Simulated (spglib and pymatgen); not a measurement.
**YbVO4: a form to analyse**

Space group I4₁/amd, origin choice 1 (No. 141); a = 7.2851 Å, b = 7.2851 Å, c = 6.4138 Å, α = 90.00°, β = 90.00°, γ = 90.00°

```csv
atom,site,symmetry,x,y,z
Yb,4a,-4m2,0.0000,0.0000,0.0000
V,4b,-4m2,0.0000,0.0000,0.5000
O,16h,.m.,0.3132,0.0000,0.0816
```

Question: With the formal charges Yb +3, V +5, O -2, give the electrostatic site potentials and the Ewald energy per formula unit.

Answer: Ewald energy -280.37 eV per YbVO4 (-27051 kJ/mol). Potentials: Yb (4a) -31.18 V, V (4b) -52.34 V, O (16h) 25.68 V (zero of potential: the cell average). This is the point-charge term alone, without repulsion, polarisation or covalency.

Structure: Materials Project mp-18799, relaxed with DFT. Analysis: spglib and pymatgen, 0.01 Å.
